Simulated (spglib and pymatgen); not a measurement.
A powder of Ba2NaOsO6 is cubic.

Simulated powder pattern, Mo Kα, λ = 0.71073 Å (kinematic, ideal powder, no thermal factors, no anomalous dispersion; the 18 strongest lines at most, above 1 %, up to 2θ = 45°):

```tsv
2θ (°)	I/Imax (%)
8.41	34
13.75	100
16.14	17
16.86	4.1
19.49	33
21.26	7.0
23.93	46
25.41	8.6
27.70	22
29.00	8.6
31.05	23
34.10	7.5
35.18	5.0
36.92	26
37.94	4.7
39.58	3.4
42.09	12
44.48	8.9
```

Assign Miller indices and find the cell.

With 1/d² = (h² + k² + l²)/a², the values of sin²θ stand in the ratios 3 : 8 : 11 : 12 : 16 : 19 : 24 : 27 : 32 : 35 : 40 : 48 : 51 : 56 : 59 : 64 : 72 : 80. Centring F, a = 8.3974 Å, b = 8.3974 Å, c = 8.3974 Å, α = 90.00°, β = 90.00°, γ = 90.00°. Lines: 8.41° (111), 13.75° (220), 16.14° (311), 16.86° (222), 19.49° (400), 21.26° (331), 23.93° (422), 25.41° (511)+(333), 27.70° (440), 29.00° (531), 31.05° (620), 34.10° (444), 35.18° (551)+(711), 36.92° (642), 37.94° (731)+(553), 39.58° (800), 42.09° (822)+(660), 44.48° (840). The structure behind the pattern has space group Fm-3m (No. 225); the lines alone need not fix it.

The structure is the DFT-relaxed one (GGA, GGA+U or r2SCAN) of Materials Project entry mp-22442. Analysis: spglib and pymatgen, 0.01 Å.
